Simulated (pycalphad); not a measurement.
Computed with pycalphad from the COST 507 light-alloy database (1999), at 1 atm. These are 1990s assessments: newer ones move some temperatures and phases. Phase fractions are per mole of atoms.

Problem. Give the equilibrium state of Al-78.14Zn (wt.%) at 725 K.

Solution. LIQUID, fraction 0.650, with 86.3 Zn wt.%; FCC_A1, fraction 0.350, with 57.9 Zn wt.%.

Problem. Give the equilibrium state of Al-78.14Zn (wt.%) at 475 K.

Solution. HCP_ZN, fraction 0.574, with 99.73 Zn wt.%; FCC_A1, fraction 0.426, with 13.4 Zn wt.%.

FCC_A1 is fcc; HCP_ZN is hcp (Zn).
